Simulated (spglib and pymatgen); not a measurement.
AlGaSb2: trigonal, a = 4.3576 Å, b = 4.3576 Å, c = 21.3271 Å, α = 90.00°, β = 90.00°, γ = 120.00°.

**Question.** Give the spacings of the planes (2 2 -1) and (0 -1 2) and the angle between them.

**Answer.** d(2 2 -1) = 1.088 Å, d(0 -1 2) = 3.558 Å, angle between normals 146.3°; both lie in the zone [3 -4 -2].

**Question.** Give the spacings of the planes (122) and (2 1 -1) and the angle between them.

**Answer.** d(122) = 1.414 Å, d(2 1 -1) = 1.423 Å, angle between normals 24.6°; both lie in the zone [-4 5 -3].

**Question.** Give the spacings of the planes (212) and (211) and the angle between them.

**Answer.** d(212) = 1.414 Å, d(211) = 1.423 Å, angle between normals 3.8°; both lie in the zone [-1 2 0].

Coordinates from mp-1228895 of the Materials Project (computed, not measured). Analysis: spglib and pymatgen, 0.01 Å.
